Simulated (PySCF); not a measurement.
Gas-phase reaction: 3 GaF + 6 H = Ga₂H₆ + GaF₃

Method: PySCF energies plus ideal-gas RRHO corrections (1 bar). † marks an energy on the PBE0/def2-TZVP geometry and frequencies; other levels use their own. MP2 freezes the core. 6-31G* has spherical d functions here. Open shells (unrestricted): H (multiplicity 2); the rest are closed-shell singlets. Ga: all electrons, no relativistic terms. Ga₂H₆: computed as isolated molecules; such fragments, hydroxides, amides, oligomers or adducts are transient or little studied in the gas. MP2 isn't extrapolated to the basis-set limit.

MP2/def2-SVP† gives ΔH°(298 K) = -1268 kJ.

### Question
What do HF/6-31G*, LDA/def2-TZVP†, ωB97M-V/def2-TZVP† give?

### Answer
HF/6-31G*: -979 kJ; LDA/def2-TZVP†: -1483 kJ; ωB97M-V/def2-TZVP†: -1303 kJ. For scale, ΔH°(298 K) is -1268 kJ at this level, -1303 kJ at ωB97M-V/def2-TZVP†, and runs from -1483 to -979 kJ over the 19 levels computed.
